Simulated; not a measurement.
# ScCuPd in the AlB2 type: lattice stability ahead of a resistivity run, part 2 of 3

The plan: relax ScCuPd in the AlB2 type, check its phonons, and, if the lattice is stable, compute its Eliashberg function and ρ(T).

DFT PBE, scalar-relativistic, plane waves, PAW; PAW set soft_1.

So far. Step 2 (Rough relaxation): The largest force is now zero by symmetry and the largest stress component 0.33 GPa. Step 3 (Relaxing cell and atoms): The largest force is now zero by symmetry and the largest stress component 0.0068 GPa. The relaxed cell has a = 4.343, c = 3.082 Å (conventional setting).

The structure was built from a prototype and need not be the compound's stable phase.

**4. Relaxing tightly for phonons**

No force is left; the cell is relaxed once more with another smearing and tight thresholds.

Input file input.yaml:

```yaml
crystal:
  lattice:
    - [4.3428703701, 0.0, 0.0]
    - [-2.171435185, 3.7610360659, 0.0]
    - [0.0, 0.0, 3.0823483369]
  atoms:
    - { symbol: Sc, position: [0.0, 0.0, 0.0] }
    - { symbol: Cu, position: [0.3333333333, 0.6666666667, 0.5] }
    - { symbol: Pd, position: [0.6666666667, 0.3333333333, 0.5] }
kpoints:
  mp_grid: { grid: [9, 9, 10] }
hamiltonian:
  xc: pbe
  pseudopotentials: { kind: paw, paw: { folder: soft_1 } }
scf:
  occupations: { method: methfessel_paxton, width: 0.2 }
output:
  forces: true
  stress: true
  eigenvalues: true
relax:
  adjacent_minimum: "off"
  f_tol: 0.001
  max_steps: 60
  cell: { stress_tol: 0.01 }
```

Run with:

```sh
> dft run input.yaml --threads 4 --pin off --max-ram 12288MiB --backend cpu --events-out ev --progress --plain --runs-dir out
```

Numbers of over 12 decimals in the logs are rounded to 6 here.

The program printed:

```text
[the first part of the log is left out]
  E_vxc        = -370.215029  (∫ρ·V_xc dr)
  E_paw        = -6618.438460  (= ΣΔE_a)
  E_vpaw       = -1345.438978  (= ΣTr[D̂ρ^β])
  E_aug_tail   = 0.001242  (compensation charges beyond the density's cutoff)
  E_ewald      = -6323.491289
  E_smearing   = -0.002073  (= −TS)
  E_closure    = -0.000000  (closes the sum)
  Σ components = -15735.356863   (vs F -15735.356863, Δ=0.00e0)
[...]
--- Stress (GPa, compression-positive) ---
       -0.000247      -0.000000       0.000000
        0.000000      -0.000247       0.000000
        0.000000       0.000000       0.000369
  P = ⅓ Tr σ = -0.0000 GPa (-0.000 kbar)
--- Band table (eV; the first three rows and the last of 72) ---
[...]
--- Relaxed structure (4 steps of the walk, 3 accepted, 1 SCFs on fresh bases) ---
[...]
cell:  # Å, volume = 50.3179 Å³
    - [4.344521, -2.887850013714621e-11, 0.0]
    - [-2.172260, 3.762465, 0.0]
    - [0.0, 0.0, 3.078281]
  atoms:
    - { symbol: Sc, position: [0, 0, 0.0] }
    - { symbol: Cu, position: [0.333333, 0.666667, 0.500000] }
    - { symbol: Pd, position: [0.666667, 0.333333, 0.500000] }
```

Elapsed: 8.4 s, on 4 threads of AMD EPYC 9R14 (Zen 4), shared host; peak memory 0.56 GiB; 31 s of CPU time.

Relaxation path:

| step | energy less that of the first step (eV) | largest force component (eV/Å) | pressure (GPa) | volume (Å³) |
| --- | --- | --- | --- | --- |
| 1 | 0.0000 | 0.0000 | -0.01 | 50.35 |
| 2 | 0.0000 | 0.0000 | 0.04 | 50.30 |
| 3 | 0.0000 | 0.0000 | -0.05 | 50.34 |
| 4 | 0.0000 | 0.0000 | 0.00 | 50.32 |
| 5 | 0.0000 | 0.0000 | 0.00 | 50.32 |

The log counts 1 steps on a newly chosen plane-wave basis, not all of them marked here; energy and pressure can jump at such steps. Relaxation step 3 was tried and not accepted.

| conventional cell, symmetrised | before | after | change |
| --- | --- | --- | --- |
| a (Å) | 4.343 | 4.345 | +0.0 % |
| b (Å) | 4.343 | 4.345 | +0.0 % |
| c (Å) | 3.082 | 3.078 | -0.1 % |
| volume (Å³/atom) | 16.78 | 16.77 | -0.1 % |

The relaxed structure:

```
Sc Cu Pd
1.0
     4.34452    0.00000    0.00000
    -2.17226    3.76247    0.00000
     0.00000    0.00000    3.07828
Sc Cu Pd
1 1 1
Direct
  0.00000 0.00000 0.00000
  0.33333 0.66667 0.50000
  0.66667 0.33333 0.50000
```

Numbers from this step:

| Item | Value |
| --- | --- |
| pressure | -4.19e-5 GPa |
| volume per atom | 16.77 Å³/atom |

The largest force is now zero by symmetry and the largest stress component 3.7e-4 GPa, small enough for phonons.

**5. Lattice stability: q 2×2×2, k 4×4×6**

Before any scattering is computed, the phonons show whether the structure is a minimum.

Input file input.yaml:

```yaml
crystal:
  lattice:
    - [4.3445208677, 0.0, 0.0]
    - [-2.1722604338, 3.7624654387, 0.0]
    - [0.0, 0.0, 3.0782811932]
  atoms:
    - { symbol: Sc, position: [0.0, 0.0, 0.0] }
    - { symbol: Cu, position: [0.3333333333, 0.6666666667, 0.5] }
    - { symbol: Pd, position: [0.6666666667, 0.3333333333, 0.5] }
kpoints:
  mp_grid: { grid: [4, 4, 6] }
hamiltonian:
  xc: pbe
  pseudopotentials: { kind: paw, paw: { folder: soft_1 } }
scf:
  occupations: { method: methfessel_paxton, width: 0.2 }
output:
  eigenvalues: true
phonons:
  method: dfpt
  qmesh: [2, 2, 2]
  temperatures: { t_max: 1000, t_step: 50 }
  qpath:
    path:
      - [[0.0, 0.0, 0.0], [0.5, 0.0, 0.0], [0.33333333, 0.33333333, 0.0], [0.0, 0.0, 0.0], [0.0, 0.0, 0.5], [0.5, 0.0, 0.5], [0.33333333, 0.33333333, 0.5], [0.0, 0.0, 0.5]]
      - [[0.5, 0.0, 0.5], [0.5, 0.0, 0.0]]
      - [[0.33333333, 0.33333333, 0.5], [0.33333333, 0.33333333, 0.0]]
    npoints: 10
```

The program printed:

```text
Warning: phonons: the dynamical matrix that this run interpolates holds no multipole term above the dipole-dipole one, and a site of this crystal is no centre of inversion, so its interpolated transverse optical and acoustic branches and sound speeds can stay off near Gamma, and the density of states and the thermodynamics with them. What a run solves at a wave vector of phonons.qpoints, Gamma apart, where the deck admits one, is free of this, and under fd what a larger phonons.supercell samples
[...]
Crystal: 3 atoms, lattice volume = 50.318 Å³
Basis set: ecut = 420 eV, 977 PW (Γ), exchange–correlation on 60×60×48 points (8 copies of the dense FFT grid, shifted against one another)
Bands: 29, of which v1, the nominal top of the filled ones, is band 24 counted from 1 (23 counted from 0)
Symmetry: 12 space group operations
k-points: 16 of 96 (time reversal used)
[...]
SCF iter   1: F=—  HF=-15753.139460 eV  |F-HF|=—  |Δ(HF+E_count)|=         —  Δρ=5.80e-1  dr2=3.16e2  ethr=3.10e-3  ⟨swp⟩=3.6  Hψ=1422  notcnv=0
[...]
SCF iter  15: F=-15735.398775 eV  HF=-15735.398775 eV  |F-HF|=9.09e-12  |Δ(HF+E_count)|=  2.18e-11  S|Δr|=    0.00e0  Δρ=1.43e-7  dr2=7.57e-12  ethr=1.00e-12  ⟨swp⟩=5.8  Hψ=1944  notcnv=0
SCF 1 converged in 15 iterations: F = -15735.398775 eV  dr2 = 7.57e-12
[...]
SCF iter   1: F=—  HF=-15735.398779 eV  |F-HF|=—  |Δ(HF+E_count)|=         —  Δρ=6.58e-7  dr2=1.32e-10  ethr=3.58e-8  ⟨swp⟩=3.0  Hψ=2849  notcnv=0
eigensolver tolerance schedule: the retry pair's looser diagonalisation over-reported the residual by 130108.78 of it (diagonalisation noise at an unbounded share of the residual, at the tolerance the schedule requests for it); recorded, not acted on — ethr = c·dr2/N_el stays at c = 1.0e-1
[...]
SCF iter   2: F=—  HF=-15735.398775 eV  |F-HF|=—  |Δ(HF+E_count)|=   4.07e-6  S|Δr|=    0.00e0  Δρ=4.32e-7  dr2=5.50e-11  ethr=1.00e-12  ⟨swp⟩=2.9  Hψ=942  notcnv=0
[...]
SCF iter   4: F=-15735.398775 eV  HF=-15735.398775 eV  |F-HF|=5.46e-12  |Δ(HF+E_count)|=    0.00e0  S|Δr|=    0.00e0  Δρ=1.07e-7  dr2=3.84e-12  ethr=1.00e-12  ⟨swp⟩=2.0  Hψ=886  notcnv=0
SCF 2 converged in 4 iterations: F = -15735.398775 eV  dr2 = 3.84e-12
phonons: the bands overlap, so this run is a metal and interpolates without the dipole-dipole term. If the crystal is really an insulator or semiconductor, its LO-TO splitting is missing
NSCF: frozen V_eff on 16 k-points
WARN: eigensolver did not converge (k=1): 1 band(s) unlocked after 20 sweeps at ethr=1.26e-12 eV (storage-precision floor; scheduled 1.00e-12 eV) (lowest unlocked band 28, counted from 0; max residual 9.77e-6 eV among the unlocked bands, 9.77e-6 eV over every band; other slots of this pass that fall short are told together in one closing line; warning suppressed until the next SCF loop or pass starts)
[...]
DFPT response loops at q = (0, 0, 0) (fractional): preconditioner auto → Kerker (q_TF=auto, 2.707 Å⁻¹) (partly filled bands, converged f_vac=0.000); β = 1.00, the filter's whole step (`scf.mixing.beta` (0.50) is not read by the response loops under this deck's `scf.mixing.preconditioner`; to damp them name `kerker` or `kerker_dos`, under which they read `scf.mixing.beta`, and type it under 1.00, their step now; both keys bind the ground state too); Broyden in place of MSR1
[...]
SCF converged after 15 iterations
Stability not checked: this state was not tested for a lower state beside it, because cold or Methfessel-Paxton smearing, or corrected tetrahedra, fill the levels in a way that the test cannot read (fill_not_monotonic; see scf.lower_state_search)
Free energy (F): -15735.398775 eV
[...]
Internal energy: -15735.400989 eV  (E = F + TS)
E sigma→0 (E₀):  -15735.399328 eV
Entropy (-TS):   0.002214 eV (0.738 meV/atom)
Fermi energy:    14.283597 eV
Step filling:    the computed levels leave a gap of 0.0218 eV = 0.1 smearing widths at the electron count; against every level under it full and every level over it empty, smearing changes F+E_penalty+E_count by -1.312 meV and its σ→0 estimate by -1.866 meV
[...]
--- Band table (eV; the first three rows and the last of 16) ---
  k-point 0: bands = [... 20 lower, 11.5723, 12.3396, 12.3396, 14.5364, 14.5364, 14.6710, 17.1955, 17.1955, ... 1 higher]
  k-point 1: bands = [... 20 lower, 11.8503, 12.2216, 12.2216, 15.0899, 15.1284, 15.1284, 16.8515, 16.8515, ... 1 higher]
  k-point 2: bands = [... 20 lower, 12.0591, 12.0591, 12.5073, 15.2760, 16.1302, 16.1302, 16.4866, 16.4866, ... 1 higher]
  k-point 15: bands = [... 20 lower, 12.2125, 12.8171, 13.4543, 14.2869, 14.5158, 15.1361, 15.3107, 17.1364, ... 1 higher]
--- Phonons (Γ-DFPT): 6 representative perturbations + reference (Σ response iterations 22) ---
  ASR residual: 1.296e-4 → 0.000e0 eV/Å²; symmetrization residual: 8.394e-6 eV/Å²
  ASR residual per site (eV/Å²): 5.41e-5 1.30e-4 2.13e-5
  Γ frequencies (cm⁻¹): 0.00 0.00 0.00 45.25 162.37 172.69 172.69 223.54 223.54
--- Phonons (arbitrary-q DFPT): 4 irreducible q on the 2×2×2 mesh ---
  q = [0.0000, 0.0000, 0.0000] (star 1, of the zone-centre solve; hermiticity 2.01e-6, symmetrization 4.13e-10): -0.00 -0.00 0.00 45.25 162.37 172.69 172.69 223.54 223.54
  q = [0.0000, 0.0000, -0.5000] (star 1, 6 solved perturbations in 132 linear systems a pass and spin channel, the states on 28 of 96 k-point pairs; hermiticity 1.74e-6, symmetrization 2.19e-9): -18.54 77.75 77.75 95.03 134.54 134.54 215.25 215.25 235.70
  q = [0.0000, -0.5000, 0.0000] (star 3, 9 solved perturbations on 28 of 96 k-point pairs; hermiticity 1.69e-6, symmetrization 4.15e-10): 48.35 65.42 71.44 126.95 129.59 156.39 168.95 205.11 234.26
[...]
sum rule: each row above includes the acoustic sum rule's correction from the zone centre's row sums; it moved no ω² by more than (0.74 cm⁻¹)²
  mesh force constants: q→R imaginary residual 1.60e-17; ASR residual 1.296e-4 → 0.000e0 eV/Å²; symmetrization residual 8.882e-15 eV/Å²
  interpolated dispersion: 93 rows × 9 modes
  density of states and harmonic sums: on the 16×16×20 q-mesh, interpolated from the force constants of a 2×2×2 supercell (no non-analytic term)
  largest difference from the sums on the solved wave vectors: F 1.28e-1 eV, S 1.67e-4 and C_V 3.96e-5 eV/K
  zero-point energy: 0.074041 eV/cell   skipped modes (ω ≤ 0): 139, of them read as no rigid motion or as one in doubt: 136 (4.184e-1 modes/cell left out, lowest -78.60 cm⁻¹)   left out of the sums: 4.65e-2 of the cell's modes: C_V's classical limit lies that fraction below 3 k_B per atom; for a crystal, a wire or a layer, F and S can be off by more, and a phonons.interpolated_qmesh denser along its periods is the remedy for the sampling
```

Wall time 28 s (4 threads); peak memory 0.61 GiB; 1.7 min of CPU time.

This step gave:

* share of imaginary modes in the plain interpolation between solved wavevectors: 0.0479
* highest frequency, solved or plainly interpolated: 268.9 cm⁻¹

Solved on the 2×2×2 mesh alone; all other wavevectors are interpolated. Phonon branches along the path, in cm⁻¹:

| point | branch 1 | branch 2 | branch 3 | branch 4 | branch 5 | branch 6 | branch 7 | branch 8 | branch 9 |
| --- | --- | --- | --- | --- | --- | --- | --- | --- | --- |
| Γ | 0 | 0 | 0 | 45 | 162 | 173 | 173 | 224 | 224 |
| halfway | 37 | 42 | 55 | 96 | 152 | 160 | 161 | 219 | 230 |
| M | 48 | 65 | 71 | 127 | 130 | 156 | 169 | 205 | 234 |
| halfway | 53 | 59 | 73 | 131 | 133 | 155 | 168 | 204 | 234 |
| K | 54 | 56 | 76 | 134 | 136 | 153 | 169 | 203 | 233 |
| halfway | 42 | 45 | 58 | 109 | 147 | 159 | 160 | 217 | 231 |
| Γ | 0 | 0 | 0 | 45 | 162 | 173 | 173 | 224 | 224 |
| halfway | 36 | 47 | 47 | 73 | 157 | 157 | 199 | 219 | 219 |
| A | -18 | 78 | 78 | 95 | 134 | 134 | 215 | 215 | 236 |
| halfway | -47 | 71 | 72 | 100 | 141 | 141 | 206 | 219 | 250 |
| L | -79 | 65 | 68 | 126 | 143 | 147 | 191 | 223 | 264 |
| halfway | -73 | 61 | 61 | 133 | 143 | 146 | 189 | 220 | 266 |
| H | -68 | 52 | 57 | 141 | 144 | 145 | 185 | 218 | 269 |
| halfway | -52 | 67 | 69 | 107 | 142 | 142 | 204 | 218 | 254 |
| A | -18 | 78 | 78 | 95 | 134 | 134 | 215 | 215 | 236 |
| jump to L | -79 | 65 | 68 | 126 | 143 | 147 | 191 | 223 | 264 |
| halfway | 12 | 63 | 65 | 126 | 138 | 154 | 192 | 221 | 229 |
| M | 48 | 65 | 71 | 127 | 130 | 156 | 169 | 205 | 234 |
| jump to H | -68 | 52 | 57 | 141 | 144 | 145 | 185 | 218 | 269 |
| halfway | 20 | 56 | 57 | 136 | 139 | 160 | 194 | 206 | 237 |
| K | 54 | 56 | 76 | 134 | 136 | 153 | 169 | 203 | 233 |

The phonon branches as a text plot (rows in cm⁻¹):

```
    262 |                            *********    **      *
    247 |                          **         **    *      **
    233 |  **************      ****             **   *****   ****
    218 |*****       *********************************    ***
    204 |     *******        **    ***       ***      ****   ****
    189 |                   *         *******     *****   ****
    175 |**    *****    ****                           ***    * *
    160 |********* ******** **                       *****  *****
    146 |   **    *  **       **   *************  ***     ****
    131 |     *******           ***    ***  *   ********** ******
    117 |   **       *               **      *
    102 |             *             *         **
     88 |                     ******            **
     73 |  *  *******  *     * *********      *******   **     **
     59 |  ************     * *       ********    ***************
     44 |** *****   **********                        * **
     30 |  *           *   * **
     16 |**             * **                         *       *
      1 |*               *     *
    -13 |                       **               *
    -28 |                         *             *           *
    -42 |                          **          *
    -57 |                                    **     *      *
    -71 |                            ********     **      *
         Γ     M  K      Γ       A     L  H      A|L    M|H     K
```

Lowest modes at the softest wavevector of the mesh. The modes at q = (0.000, 0.500, 0.500) (shares of kinetic energy by element, %) (negative means imaginary):

| mode | frequency (cm⁻¹) | Sc % | Cu % | Pd % |
| --- | --- | --- | --- | --- |
| 1 | -78.6 | 32 | 61 | 7 |
| 2 | 65.1 | 0 | 33 | 67 |
| 3 | 67.7 | 8 | 23 | 70 |
| 4 | 125.5 | 0 | 19 | 81 |
| 5 | 143.0 | 60 | 16 | 24 |
| 6 | 146.8 | 100 | 0 | 0 |

Displacements in mode 1 (-78.6 cm⁻¹), the largest set to 1, in the home cell:
```
Sc1  0.00 -0.87  0.00
Cu2  0.00  0.00 -1.00
Pd3  0.00  0.00 -0.26
```

Displacements in mode 2 (65.1 cm⁻¹), the largest set to 1, in the home cell:
```
Sc1  0.00  0.00  0.00
Cu2 -0.90  0.00  0.00
Pd3 -1.00  0.00  0.00
```

Among the solved wavevectors the lowest mode, translations apart, is -78.6 cm⁻¹, imaginary.

(Part 2 of 3 ends here.)

[Logs are printed without paths, hosts, clocks, repeated set-up lines and the standing remarks that a program may print on its own settings, such as how far it seeks lower states.]

[Hosts, paths, dates, database ids (printed as entryN), source tags and the programs' standing remarks are cut or masked in the printed files.]
